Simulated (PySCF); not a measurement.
C₂HO₂ (SMILES O=[C]C=O), doublet, geometry from GFN2-xTB. Base run: MP2/aug-cc-pVDZ (PySCF).

PySCF was given this input:
```python
from pyscf import gto, scf, mp

mol = gto.Mole()
mol.atom = '''
    C     0.300152    0.576543   -0.003210
    C    -0.046163   -0.740994    0.010741
    O     0.816619    1.615152   -0.009464
    O    -1.123076   -1.330311   -0.000981
    H     0.927721   -1.292015    0.038371
'''
mol.basis = 'aug-cc-pvdz'
mol.charge = 0
mol.spin = 1
mol.verbose = 4
mol.build()

mf = scf.UHF(mol)
mf.kernel()

pt = mp.MP2(mf)
pt.kernel()
print('E(MP2) = %.10f' % pt.e_tot)
mf.analyze()
```

The base run was repeated with changes; each row names its change, and settings that it needs were set with it.

| change | ΔE vs base (kcal/mol) | MP2 correlation (Eh) | basis functions |
|---|---|---|---|
| base | 0.000 | -0.62363 | 101 |
| frozen = 4 | 6.81 | -0.61278 | 101 |
| cart = on | -16.38 | -0.64864 | 109 |
| frozen = 3 | 4.87 | -0.61586 | 101 |
| frozen = 5 | 48.17 | -0.54687 | 101 |
| density fitting = JK and correlation | 0.061 | -0.62368 | 101 |

Open shells are given as the SCF converged; they aren't shown to be the lowest states, and a large step between rows can be another state.
